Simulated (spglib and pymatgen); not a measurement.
```
CELL_PARAMETERS angstrom
      4.78742     2.76402     4.50890
     -4.78742     2.76402     4.50890
      0.00000    -5.52804     4.50890
ATOMIC_POSITIONS crystal
  Ba 0.09828 0.40172 0.75000
  Ba 0.90172 0.59828 0.25000
  Ba 0.75000 0.09828 0.40172
  Ba 0.25000 0.90172 0.59828
  Ba 0.40172 0.75000 0.09828
  Ba 0.59828 0.25000 0.90172
  B  0.88599 0.88599 0.88599
  B  0.11401 0.11401 0.11401
  B  0.61401 0.61401 0.61401
  B  0.38599 0.38599 0.38599
  O  0.02934 0.73819 0.89165
  O  0.97066 0.26181 0.10835
  O  0.89165 0.02934 0.73819
  O  0.10835 0.97066 0.26181
  O  0.73819 0.89165 0.02934
  O  0.26181 0.10835 0.97066
  O  0.60835 0.76181 0.47066
  O  0.39165 0.23819 0.52934
  O  0.76181 0.47066 0.60835
  O  0.23819 0.52934 0.39165
  O  0.47066 0.60835 0.76181
  O  0.52934 0.39165 0.23819
```

Problem. Write the same structure as an XYZ file.

Solution. 
```xyz
22
Lattice="4.7874 2.7640 4.5089 -4.7874 2.7640 4.5089 0.0000 -5.5280 4.5089" Properties=species:S:1:pos:R:3 pbc="T T T"
Ba    -1.4527    -2.7640     5.6361
Ba     1.4527     2.7640     7.8906
Ba     3.1201     0.1239     5.6361
Ba    -3.1201    -0.1239     7.8906
Ba    -1.6674     2.6401     5.6361
Ba     1.6674    -2.6401     7.8906
B      0.0000     0.0000    11.9845
B      0.0000     0.0000     1.5422
B      0.0000     0.0000     8.3055
B      0.0000     0.0000     5.2212
O     -3.3936    -2.8076     7.4811
O      3.3936     2.8076     6.0456
O      4.1282    -1.5351     7.4811
O     -4.1282     1.5351     6.0456
O     -0.7347     4.3427     7.4811
O      0.7347    -4.3427     6.0456
O     -0.7347     1.1853     8.3001
O      0.7347    -1.1853     5.2266
O      1.3939     0.0436     8.3001
O     -1.3939    -0.0436     5.2266
O     -0.6592    -1.2289     8.3001
O      0.6592     1.2289     5.2266
```

Coordinates from mp-755417 of the Materials Project (computed, not measured). (spglib and pymatgen; tolerance 0.01 Å.)
